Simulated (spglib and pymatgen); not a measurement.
ScCoSi structure problem

ScCoSi: orthorhombic, a = 6.4286 Å, b = 3.9742 Å, c = 6.7816 Å, α = 90.00°, β = 90.00°, γ = 90.00°.

Compute d for (3 -1 0) and (2 1 -1) and their interplanar angle.

d(3 -1 0) = 1.886 Å, d(2 1 -1) = 2.345 Å, angle between normals 68.8°; both lie in the zone [135].

Give the spacings of the planes (1 -1 3) and (210) and the angle between them.

d(1 -1 3) = 1.879 Å, d(210) = 2.499 Å, angle between normals 94.0°; both lie in the zone [-1 2 1].

Give the spacings of the planes (-1 1 1) and (-1 -1 3) and the angle between them.

d(-1 1 1) = 3.025 Å, d(-1 -1 3) = 1.879 Å, angle between normals 81.5°; both lie in the zone [211].

The structure is the DFT-relaxed one (GGA, GGA+U or r2SCAN) of Materials Project entry mp-1103034. By spglib and pymatgen, symprec 0.01 Å.
